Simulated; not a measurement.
H3B2, SMILES `[BH-]B` (lower singlet) (charge -1, multiplicity 1). This singlet lies 0.78 eV below the relaxed triplet at the level frozen-core CCSD(T)/aug-cc-pVTZ // PBE0-D3(BJ)/def2-TZVPD.

The numbers are results of an electronic-structure code with frozen-core fic-MRCISD+Q@CASSCF(10e,11o)/aug-cc-pVTZ // PBE0-D3(BJ)/def2-TZVPD, not measurements.

Input for the program:
```yaml
crystal:
  periodic: [false, false, false]
  atoms:
    - { symbol: B, position_ang: [0.927462, -0.092931, -0.02457] }
    - { symbol: B, position_ang: [-0.589454, 0.058668, 0.016008] }
    - { symbol: H, position_ang: [2.117943, -0.211547, -0.056622] }
    - { symbol: H, position_ang: [-1.121737, 1.143035, 0.173386] }
    - { symbol: H, position_ang: [-1.334214, -0.897225, -0.108204] }
basis:
  gaussian: { orbitals: aug-cc-pVTZ }
correlation:
  method: fic_mrcisd_q
  active_space:
    window: { electrons: 10, orbitals: 11 }
    shells:
      - { species: B, l: p, shell: 2 }
      - { species: B, l: s, shell: 2 }
      - { species: H, l: s, shell: 1 }
total_charge: -1
```

Output:

```
Functional definition: HF
1810 factors; integrals over basis functions are off by at most 2.0e-7 eV
mean field evaluation 1: about -1387.1677 eV, gradient 1.6e1 eV
mean field evaluation 2: about -1387.1685 eV, gradient 1.6e1 eV
mean field evaluation 4: about -1388.5448 eV, gradient 2.2e0 eV
mean field evaluation 8: about -1388.5872 eV, gradient 8.6e-4 eV
mean field evaluation 16: about -1388.4980 eV, gradient 4.2e0 eV
mean field -1388.58723062 eV, -51.0296395071 hartree, gradient 1.3e-6 eV, S^2 0.000000; 1 other end points of the search recorded, 0 dependent functions left out
reference -1388.58723062 eV, -51.0296395071 hartree; 7, 7 occupied and 154, 154 virtual orbitals, 1810 factors
state -1391.19168360 eV, -51.1253513886 hartree
contracted CI cycle   1: correlation 0.00000000 eV, 0.0000000000 hartree, residual 1.90e1 eV
contracted CI cycle   2: correlation -4.17010581 eV, -0.1532485617 hartree, residual 4.12e0 eV
contracted CI cycle   3: correlation -4.38275725 eV, -0.1610633581 hartree, residual 1.04e0 eV
contracted CI cycle   4: correlation -4.39654042 eV, -0.1615698803 hartree, residual 2.83e-1 eV
contracted CI cycle   5: correlation -4.39758507 eV, -0.1616082706 hartree, residual 8.86e-2 eV
contracted CI cycle   6: correlation -4.39767755 eV, -0.1616116692 hartree, residual 2.64e-2 eV
contracted CI cycle   7: correlation -4.39768571 eV, -0.1616119690 hartree, residual 7.88e-3 eV
contracted CI cycle   8: correlation -4.39768648 eV, -0.1616119975 hartree, residual 2.36e-3 eV
contracted CI cycle   9: correlation -4.39768656 eV, -0.1616120002 hartree, residual 7.56e-4 eV
state -1391.19168360 eV, -51.1253513886 hartree; corrected -1395.92522098 eV, -51.2993056788 hartree
Total energy: -1395.92522098 eV, -51.2993056788 hartree
Checks for a lower state left out: starts, orbital_swaps
```
